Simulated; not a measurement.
Complex: FH2Sb (SMILES [F][SbH2]) (first 4 atoms) with FH2Sb (SMILES [F][SbH2]); geometry from B3LYP-D3(BJ)/def2-TZVP.
(charge 0, multiplicity 1):
```csv
atom,x (Å),y (Å),z (Å)
F,1.0039,-0.0292,0.9128
Sb,-0.7070,-0.0093,-0.0477
H,-1.1484,-1.5950,0.4409
H,0.0398,-0.6568,-1.4681
F,-1.0028,0.1267,2.8331
Sb,0.6735,-0.2379,3.7855
H,0.7936,-1.8552,3.2215
H,-0.1936,-0.7897,5.1776
```

Basis-set superposition error: the interaction energy with monomers in their own basis, and in the dimer's basis (counterpoise).

Programs: an electronic-structure code (Gaussian basis) for Hartree–Fock, density functionals and correlated methods. Values without a source in brackets are computed. In def2 rows elements past Kr take small-core potentials, without spin–orbit coupling.

| level | uncorrected (kJ/mol) | counterpoise (kJ/mol) | difference |
|---|---|---|---|
| HF/def2-SVPD | -24.6 | -21.2 | 3.4 |
| SVWN5/def2-TZVPPD | -44.3 | -43.6 | 0.7 |
| PBE/def2-TZVPPD | -21.2 | -20.6 | 0.6 |
| revPBE/def2-TZVPPD | -7.5 | -6.9 | 0.6 |
| B3LYP/def2-TZVPPD | -19.4 | -18.8 | 0.6 |
| BHLYP/def2-TZVPPD | -27.3 | -26.7 | 0.6 |
| CAM-B3LYP/def2-TZVPPD | -27.5 | -26.8 | 0.7 |
| wB97X-V/def2-TZVPPD | -34.8 | -34.2 | 0.6 |
| wB97M-V/def2-TZVPPD | -36.5 | -35.8 | 0.7 |
| MP2/def2-SVPD | -38.2 | -27.0 | 11.2 |

The error is largest for MP2/def2-SVPD (11.2 kJ/mol) and smallest for PBE/def2-TZVPPD (0.6 kJ/mol).

The program is a quantum-chemistry and plane-wave code.
